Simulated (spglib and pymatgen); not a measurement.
Space group Fm-3m (No. 225); a = b = c = 11.7859 Å, α = β = γ = 90.00°

```tsv
atom	site	symmetry	x	y	z
Cs	8c	-43m	0.2500	0.2500	0.2500
Zr	4a	m-3m	0.0000	0.0000	0.0000
I	24e	4m.m	0.0000	0.0000	0.2441
```

**Question.** Do the factor-group analysis of the Γ-point phonons.

**Answer.** Point group m-3m, 9 atoms in the primitive cell, 27 modes. Γ = A1g + Eg + T1g + 2T2g + 4T1u + T2u. Acoustic: T1u. IR active: 3T1u. Raman active: A1g + Eg + 2T2g. Silent: T1g + T2u. (Labels as in phonopy's character tables, standard setting.)

**Question.** Can this crystal be polar, piezoelectric or chiral, and how many independent tensor components has it?

**Answer.** 
- Point group = m-3m
- Centre of inversion = yes
- Chiral (Sohncke) group = no
- Spontaneous polarisation = forbidden
- Dielectric tensor = 1 independent; non-zero ε11, ε22, ε33
- Piezoelectric tensor = all zero
- Elastic tensor = 3 independent; non-zero C11, C12, C13, C22, C23, C33, C44, C55, C66

(Cartesian frame: a along x, b in the xy plane; Voigt indices.)

Coordinates from mp-1206511 of the Materials Project (computed, not measured). Analysis: spglib and pymatgen, 0.01 Å.
